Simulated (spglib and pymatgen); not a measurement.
Space group R-3m, hexagonal axes (No. 166); a = 4.2220 Å, b = 4.2220 Å, c = 22.0388 Å, α = 90.00°, β = 90.00°, γ = 120.00°

| atom | site | symmetry | x | y | z |
|---|---|---|---|---|---|
| K | 3b | -3m | 0.0000 | 0.0000 | 0.5000 |
| Pr | 3a | -3m | 0.0000 | 0.0000 | 0.0000 |
| S | 6c | 3m | 0.0000 | 0.0000 | 0.2630 |

**Question.** Do the factor-group analysis of the Γ-point phonons.

**Answer.** Point group -3m, 4 atoms in the primitive cell, 12 modes. Γ = A1g + Eg + 3A2u + 3Eu. Acoustic: A2u + Eu. IR active: 2A2u + 2Eu. Raman active: A1g + Eg. Silent: none. (Labels as in phonopy's character tables, standard setting.)

**Question.** State what symmetry allows for the dielectric, piezoelectric and elastic tensors.

**Answer.** 
* **Point group**: -3m
* **Centre of inversion**: yes
* **Chiral (Sohncke) group**: no
* **Spontaneous polarisation**: forbidden
* **Dielectric tensor**: 2 independent; non-zero ε11, ε22, ε33
* **Piezoelectric tensor**: all zero
* **Elastic tensor**: 6 independent; non-zero C11, C12, C13, C14, C22, C23, C24, C33, C44, C55, C56, C66

(Cartesian frame: a along x, b in the xy plane; Voigt indices.)

Structure: Materials Project mp-15782, relaxed with DFT. Worked out with spglib and pymatgen to 0.01 Å.
